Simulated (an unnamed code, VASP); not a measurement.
## PtSeO: VASP beside the unnamed code

One calculation is typed for both programs; each brings its own data sets. How far apart do they land? Of the first pair: The structure shown is the start of the unnamed-code relaxation below; VASP solves that cell, so the two are compared at the walk's first step.

Calculated with the unnamed code; plane waves, with VASP 6.6.1 beside it; RPBE.

## (1) Set-up

The cell holds 3 atoms: 1 Pt, 1 Se and 1 O. Its edges and angles: a = 3.324 Å, b = 3.324 Å, c = 28.391 Å, α = 90.0°, β = 90.0°, γ = 120.0°. Vacuum lies along c. The height across the vacuum is the one that the program set for its solve, not the one typed.

Coordinates:

```cif
data_structure
_symmetry_space_group_name_H-M 'P 1'
_symmetry_Int_Tables_number 1
_cell_length_a 3.3244
_cell_length_b 3.3244
_cell_length_c 28.3910
_cell_angle_alpha 90.000
_cell_angle_beta 90.000
_cell_angle_gamma 120.000
_cell_volume 271.74
loop_
_atom_site_label
_atom_site_type_symbol
_atom_site_fract_x
_atom_site_fract_y
_atom_site_fract_z
_atom_site_occupancy
Pt1 Pt 0.33333 0.66667 0.32447 1
Se2 Se 0.00000 0.00000 0.36699 1
O3 O 0.66667 0.33333 0.28613 1
```

## (2) the unnamed code: relaxation, RPBE

The unnamed code runs on its default PAW (the set named soft_2) files.

The two programs are compared at the cell with which this relaxation starts, whose forces are those of its first step.

input.yaml

```yaml
crystal:
  lattice:
    - [3.3244358446, -2.9e-09, 0.0]
    - [-1.6622179198, 2.8790458961, 0.0]
    - [0.0, 0.0, 18.54275283]
  atoms:
    - { symbol: Pt, position: [0.3333333333, 0.6666666667, 0.4968024] }
    - { symbol: Se, position: [0.0, 0.0, 0.56189807] }
    - { symbol: O, position: [0.6666666667, 0.3333333333, 0.43810193] }
  periodic: [true, true, false]
kpoints:
  mp_grid: { grid: [8, 8, 1] }
scf:
  occupations: { method: fermi_dirac, width: 0.05 }
hamiltonian:
  xc: rpbe
output:
  forces: true
  stress: true
relax:
  f_tol: 0.02
  max_steps: 50
  cell: {}
```

Run with:

```
$ dft run input.yaml --threads 1 --pin off --max-ram 4096MiB --backend cpu --events-out ev --progress --plain --runs-dir out
```

Numbers of over 12 decimals in the logs are rounded to 6 here.

What it wrote:

```text
Warning: crystal.periodic: the lattice vector that does not repeat stood 0.000° off the slab's normal, 18.543 Å along it as the deck builds it. The run solves the slab on a vector along the normal, 28.391 Å long, with every atom where it was (on the deck's vector they left 16.25 Å outside them, and the widest stretch free of ions among them is 1.21 Å). A fractional position that the run reports is one of the run's ce [...]
crystal.periodic: the lattice vector that does not repeat stood 0.000° off the slab's normal, 18.543 Å along it as the deck builds it. The run solves the slab on a vector along the normal, 28.391 Å long, with every atom where it was (on the deck's vector they left 16.25 Å outside them, and the widest stretch free of ions among them is 1.21 Å). A fractional position that the run reports is one of the run's cell, which [...]
Engine: dft, aarch64-unknown-linux-gnu
Pseudopotentials: kind: paw
Pseudopotential: Pt, paw, valence charge 18, recommended cutoff 420 eV (normal), Pt.paw
Pseudopotential: Se, paw, valence charge 16, recommended cutoff 420 eV (normal), Se.paw
Pseudopotential: O, paw, valence charge 6, recommended cutoff 420 eV (normal), O.paw
Functional definition: RPBE
  parameter kappa = 0.804
  parameter beta = 0.066725
  exchange = rpbe_x(kappa = kappa, mu = beta*pi^2/3)
  correlation = pbe_c(beta = beta)
Crystal: 3 atoms, lattice volume = 271.736 Å³
Basis set: ecut = 420 eV, 5411 PW (Γ), exchange–correlation on 48×48×384 points (8 copies of the dense FFT grid, shifted against one another)
Bands: 24, of which v1, the nominal top of the filled ones, is band 20 counted from 1 (19 counted from 0)
Symmetry: 6 space group operations
Space group: P3m1 (ITA 156), of the structure as read, at distance tolerance 6.5e-5 Å
k-points: 10 of 64 (time reversal used)
Non-local potential: Pt, projectors of the file, l = 0: 3, l = 1: 2, l = 2: 2, l = 3: 1
Non-local potential: Se, projectors of the file, l = 0: 2, l = 1: 2, l = 2: 3, l = 3: 1
Non-local potential: O, projectors of the file, l = 0: 2, l = 1: 2, l = 2: 1
PAW form: soft (Blöchl's): semilocal exchange-correlation on the pseudo side does not see the compensation charge
PAW frozen core: Pt, regenerated for the run's functional, and the local potential with it (the file was generated under x = pbe(κ = 0.804, μ = 0.219515), c = pbe(β = 0.066725))
PAW frozen core: Se, regenerated for the run's functional, and the local potential with it (the file was generated under x = pbe(κ = 0.804, μ = 0.219515), c = pbe(β = 0.066725))
PAW frozen core: O, regenerated for the run's functional, and the local potential with it (the file was generated under x = pbe(κ = 0.804, μ = 0.219515), c = pbe(β = 0.066725))
PAW one-centre angular grid: Pt, 590 points (default); XC on 64 Gauss nodes
[...]
preconditioner: auto → none  [insulator: Δε(μ)=1.021 eV  Ē_g=9.261 eV  σ=0.050 eV  W_gap=1.00  n_scr=16 (ndim 8)  ℏωp=10.0 eV  f_vac=0.806  D(μ)=0.00/eV (n_scr^D=0)  ε∞_Penn≈2.2]
SCF iter   2: F=—  HF=-18579.377460 eV  |F-HF|=—  |Δ(HF+E_count)|=   8.49e-3  Δρ=3.87e-4  dr2=6.77e-4  ethr=2.29e-7  ⟨swp⟩=3.5  Hψ=474  notcnv=0
SCF iter   3: F=—  HF=-18579.378695 eV  |F-HF|=—  |Δ(HF+E_count)|=   1.23e-3  Δρ=3.45e-4  dr2=8.69e-4  ethr=2.29e-7  ⟨swp⟩=2.8  Hψ=387  notcnv=0
SCF iter   4: F=—  HF=-18579.380127 eV  |F-HF|=—  |Δ(HF+E_count)|=   1.43e-3  Δρ=1.72e-4  dr2=6.04e-5  ethr=2.29e-7  ⟨swp⟩=2.6  Hψ=399  notcnv=0
SCF iter   5: F=—  HF=-18579.381010 eV  |F-HF|=—  |Δ(HF+E_count)|=   8.83e-4  Δρ=6.20e-5  dr2=2.31e-6  ethr=1.51e-7  ⟨swp⟩=2.7  Hψ=400  notcnv=0
SCF iter   6: F=—  HF=-18579.381438 eV  |F-HF|=—  |Δ(HF+E_count)|=   4.28e-4  Δρ=1.78e-5  dr2=1.81e-7  ethr=5.78e-9  ⟨swp⟩=3.6  Hψ=508  notcnv=0
SCF iter   7: F=—  HF=-18579.381481 eV  |F-HF|=—  |Δ(HF+E_count)|=   4.31e-5  Δρ=4.74e-6  dr2=1.51e-8  ethr=4.53e-10  ⟨swp⟩=3.2  Hψ=475  notcnv=0
SCF iter   8: F=—  HF=-18579.381487 eV  |F-HF|=—  |Δ(HF+E_count)|=   5.65e-6  Δρ=9.32e-7  dr2=2.25e-9  ethr=3.78e-11  ⟨swp⟩=4.0  Hψ=606  notcnv=0
SCF iter   9: F=—  HF=-18579.381487 eV  |F-HF|=—  |Δ(HF+E_count)|=   2.18e-7  Δρ=2.07e-7  dr2=7.68e-11  ethr=5.62e-12  ⟨swp⟩=2.8  Hψ=435  notcnv=0
SCF iter  10: F=-18579.381487 eV  HF=-18579.381487 eV  |F-HF|=2.65e-9  |Δ(HF+E_count)|=   3.56e-9  Δρ=7.88e-8  dr2=9.72e-12  ethr=1.00e-12  ⟨swp⟩=10.2  Hψ=1587  notcnv=0
SCF 6 converged in 10 iterations: F = -18579.381487 eV  dr2 = 9.72e-12
relax step   6: F+E_penalty+E_count = -18579.38148728 eV  Δ(F+E_penalty+E_count) = -1.434e-2 eV  max|allowed force component| = 1.891e-3 eV/Å  Δτ_max = 0.0000 Å  P = +0.224 N/m  Ω = 301.477 Å³  fix = [c, alpha, beta]  reactions: c +0.000 N/m  stress off target by 2.24e-1 N/m on what of the cell is left free  SCF on the basis re-selected at this cell (its energy is not comparable with the rows above)  (10 SCF iters)
[...]
relax step   7: F+E_penalty+E_count = -18579.38151778 eV  Δ(F+E_penalty+E_count) = -3.050e-5 eV  max|allowed force component| = 5.066e-3 eV/Å  Δτ_max = 0.0053 Å  P = +0.017 N/m  Ω = 302.854 Å³  energy of the carried Pulay correction = -3.381e-4 eV  fix = [c, alpha, beta]  reactions: c +0.000 N/m  (7 SCF iters, dr2 threshold 8.27e-8 eV, accepted)
[...]
relax step   8: F+E_penalty+E_count = -18579.38180989 eV  Δ(F+E_penalty+E_count) = -2.921e-4 eV  max|allowed force component| = 5.140e-3 eV/Å  Δτ_max = 0.0000 Å  P = +0.018 N/m  Ω = 302.854 Å³  fix = [c, alpha, beta]  reactions: c +0.000 N/m  stress off target by 1.79e-2 N/m on what of the cell is left free  SCF on the basis re-selected at this cell (its energy is not comparable with the rows above)  (9 SCF iters)
basis re-selected at this cell: Δ(F+E_penalty+E_count) = -2.921e-4 eV, ΔP = +0.001 N/m vs the last step (what re-selecting the basis moved, of the pressure what is left beyond the Pulay correction that the steps carried, after the strain that the cell walked since its last selection, with what the two solves' SCF thresholds leave and, on support functions, any second-order correction that the steps lacked; it is no m [...]
SCF converged after 9 iterations
Free energy (F): -18579.381810 eV
Harris-Foulkes:  -18579.381810 eV  (|F-HF|=6.84e-9)
Internal energy: -18579.381800 eV  (E = F + TS)
E sigma→0 (E₀):  -18579.381805 eV
Entropy (-TS):   -0.000010 eV (-0.003 meV/atom)
Fermi energy:    -5.664235 eV
--- Per-component energies (eV) ---
  E_band       = -1357.142908
  E_kinetic    = 924.602477
  E_local      = -86164.863901  (includes V_loc(G=0)·N_el)
  E_nonlocal   = -350.596548
  E_hartree    = 42413.486674
  E_xc         = -438.571200
  E_vxc        = -492.321541  (∫ρ·V_xc dr)
  E_paw        = -11542.806263  (= ΣΔE_a)
  E_vpaw       = -100.938922  (= ΣTr[D̂ρ^β])
  E_aug_tail   = 0.001916  (compensation charges beyond the density's cutoff)
  E_ewald      = 36579.697867
  E_core_change = -0.332822  (= ΣΔE_core)
  E_smearing   = -0.000010  (= −TS)
  E_closure    = 0.000000  (closes the sum)
  Σ components = -18579.381810   (vs F -18579.381810, Δ=0.00e0)
--- Forces (eV/Å), atoms counted from 1 ---
  atom   1  Pt    -0.00000000    -0.00000000    -0.00513973
  atom   2  Se     0.00000000     0.00000000     0.00160785
  atom   3  O     -0.00000000    -0.00000000     0.00353143
  max |Σ_I F_I| component: 4.44e-7 eV/Å
--- 2D stress c σ (N/m, compression-positive) ---
        0.017889       0.000000      -0.000000
        0.000000       0.017889       0.000000
       -0.000000       0.000000       0.000000
  P = ½ c Tr σ = 0.0179 N/m
--- Relaxed structure (6 steps of the walk, 6 accepted, 2 SCFs on fresh bases) ---
  F+E_penalty+E_count = -18579.38180989 eV   max|allowed force component| = 5.140e-3 eV/Å   (the final SCF, on the basis selected at the relaxed cell)
  cell:  # Å, volume = 302.8545 Å³
    - [3.509627, -3.0545543738722667e-9, 0]
    - [-1.754814, 3.039426, 0]
    - [0, 0, 28.391042]
  atoms:
    - { symbol: Pt, position: [0.333333, 0.666667, 0.321795] }
    - { symbol: Se, position: [7.472896781308913e-19, 0, 0.367578] }
    - { symbol: O, position: [0.666667, 0.333333, 0.288219] }
```

The job ended after 48 s (1 thread of Arm Neoverse V1, shared host; peak memory 0.45 GiB).

In the SCF lines HF is the Harris–Foulkes energy and dr2 the Hartree energy of the density residual, in eV; the loop may stop once dr2 is under the threshold and the program's other checks hold. Hψ counts applications of the Hamiltonian.

## (3) VASP: single point, RPBE, start cell, pair 1

The same cell, functional, mesh and smearing now go to VASP, with its own data sets.

Lines of VASP's logs that name or quote its potential files are left out.

INCAR

```
SYSTEM = PtSeO
PREC = Accurate
ENCUT = 520
EDIFF = 1E-06
NELM = 120
ISMEAR = -1
SIGMA = 0.05
LREAL = .FALSE.
ALGO = Normal
GGA = RP
NBANDS = 17
LASPH = .TRUE.
LORBIT = 11
LWAVE = .FALSE.
LCHARG = .FALSE.
ISIF = 2
LDIPOL = .TRUE.
IDIPOL = 3
DIPOL = 0.5 0.5 0.326
LVHAR = .TRUE.
GGA_COMPAT = .FALSE.
EFERMI = MIDGAP
NELMDL = -8
```

POSCAR

```
PtSeO
1.0
    3.3244360000      0.0000000000      0.0000000000
   -1.6622180000      2.8790460000      0.0000000000
    0.0000000000      0.0000000000     28.3910420000
Pt Se O
1 1 1
Direct
    0.3333333333      0.6666666667      0.3244715006
    0.0000000000      0.0000000000      0.3669867770
    0.6666666667      0.3333333333      0.2861330697
```

KPOINTS

```
Automatic mesh
0
Gamma
8 8 1
0 0 0
```

The projector-augmented-wave data sets are Pt, Se and O (PBE family, release 64).

Run with:

```
$ mpirun -np 1 vasp_std
```

What it wrote:

```text
[banner, memory and clock lines left out]
running    1 mpi-ranks, on    1 nodes
 distrk:  each k-point on    1 cores,    1 groups
 distr:  one band on    1 cores,    1 groups

 POSCAR found type information on POSCAR PtSeO
 POSCAR found :  3 types and       3 ions
|                                                                             |
|               ----> ADVICE to this user running VASP <----                  |
|                                                                             |
|     You enforced a specific xc type in the INCAR file but a different       |
|     [... a line on the potential file left out ...]
|     I HOPE YOU KNOW WHAT YOU ARE DOING!                                     |
|                                                                             |

 LDA part: xc-table for (Slater+PW92), standard interpolation
 POSCAR, INCAR and KPOINTS ok, starting setup
 FFT: planning ... GRIDC
 FFT: planning ... GRID_SOFT
 FFT: planning ... GRID
 WAVECAR not read
 entering main loop
       N       E                     dE             d eps       ncg     rms          rms(c)
DAV:   1     0.194149115445E+03    0.19415E+03   -0.74140E+03   340   0.934E+02
DAV:   2     0.698095460872E+01   -0.18717E+03   -0.17494E+03   539   0.187E+02
DAV:   3    -0.163140429465E+02   -0.23295E+02   -0.23096E+02   430   0.851E+01
DAV:   4    -0.167266265692E+02   -0.41258E+00   -0.41091E+00   443   0.133E+01
DAV:   5    -0.167329926080E+02   -0.63660E-02   -0.63620E-02   461   0.146E+00
DAV:   6    -0.167331717527E+02   -0.17914E-03   -0.17912E-03   440   0.229E-01
DAV:   7    -0.167331806040E+02   -0.88513E-05   -0.88509E-05   462   0.427E-02
DAV:   8    -0.167331808982E+02   -0.29424E-06   -0.29420E-06   424   0.683E-03    0.209E+01
DAV:   9    -0.146320364724E+02    0.21011E+01   -0.18142E+01   523   0.489E+01    0.172E+01
DAV:  10    -0.139511164682E+02    0.68092E+00   -0.30068E+01   491   0.241E+01    0.705E+00
DAV:  11    -0.135026303989E+02    0.44849E+00   -0.44000E+00   463   0.150E+01    0.284E+00
DAV:  12    -0.134262883744E+02    0.76342E-01   -0.64092E-01   374   0.484E+00    0.978E-01
DAV:  13    -0.134253641426E+02    0.92423E-03   -0.10264E-01   419   0.203E+00    0.305E-01
DAV:  14    -0.134255612281E+02   -0.19709E-03   -0.59551E-03   464   0.552E-01    0.197E-01
[...]
DAV:  20    -0.134277074497E+02   -0.23122E-04   -0.10022E-05   408   0.152E-02    0.219E-03
DAV:  21    -0.134277284336E+02   -0.20984E-04   -0.64478E-06   351   0.111E-02    0.309E-03
DAV:  22    -0.134277385138E+02   -0.10080E-04   -0.18757E-06   320   0.700E-03    0.913E-04
DAV:  23    -0.134277452869E+02   -0.67731E-05   -0.59580E-07   320   0.351E-03    0.725E-04
DAV:  24    -0.134277491182E+02   -0.38312E-05   -0.31948E-07   312   0.202E-03    0.424E-04
DAV:  25    -0.134277506745E+02   -0.15563E-05   -0.40418E-08   317   0.735E-04    0.204E-04
DAV:  26    -0.134277516777E+02   -0.10033E-05   -0.39809E-08   312   0.790E-04    0.224E-04
DAV:  27    -0.134277519121E+02   -0.23435E-06   -0.80050E-09   304   0.466E-04
   1 F= -.13427752E+02 E0= -.13427752E+02  d E =-.710018E-07
```

(Part 1 of 2 ends here.)

[Lines on the potential files, build, host, timing and source positions are cut from VASP's logs without a mark.]

[Logs are printed without paths, hosts, clocks, repeated set-up lines and the standing remarks that a program may print on its own settings, such as how far it seeks lower states.]

[Hosts, paths, dates, database ids (printed as entryN), source tags and the programs' standing remarks are cut or masked in the printed files.]

[VASP runs that did not converge can be left out without a line of their own.]
